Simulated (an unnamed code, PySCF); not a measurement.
System: BiCl2, net charge 0, doublet state. It need not be the lowest isomer of its formula. 
Geometry from a B3LYP-D3(BJ)/def2-TZVP (unnamed code) optimisation:
```
Bi
Cl 1 2.4566
Cl 1 2.4566 2 99.48
```
Charge 0, spin multiplicity 2.

Quantity: vertical electron affinity (to the singlet state of charge -1; a negative value means that the extra electron is unbound and the number depends on the basis; each state is the SCF solution reached for its spin), in eV. Correlated levels leave the core frozen unless marked. Open shells are spin-unrestricted. No spin-orbit coupling. Frozen are the shells of the preceding noble gas and the d and f shells that filled before the atom's block. In def2 rows, elements after Kr have scalar-relativistic effective core potentials. Anions need diffuse functions: def2-D sets add few. Basis-set limits of correlation are two-point, X^-3; Hartree-Fock from the larger set.

```tsv
level	program	vertical electron affinity (eV)
HF/def2-SVPD	unnamed code	0.99
PBE/def2-TZVPD	unnamed code	1.57
r2SCAN/def2-TZVPD	unnamed code	1.56
M06-2X/def2-TZVPD	PySCF	1.56
CAM-B3LYP/def2-TZVPD	unnamed code	1.81
wB97X-V/def2-TZVPD	unnamed code	1.80
MP2/def2-SVPD	unnamed code	1.44
RI-MP2/CBS(def2-TZVPPD,def2-QZVPPD)	unnamed code	1.74
SCS-MP2/def2-TZVPPD	unnamed code	1.59
```
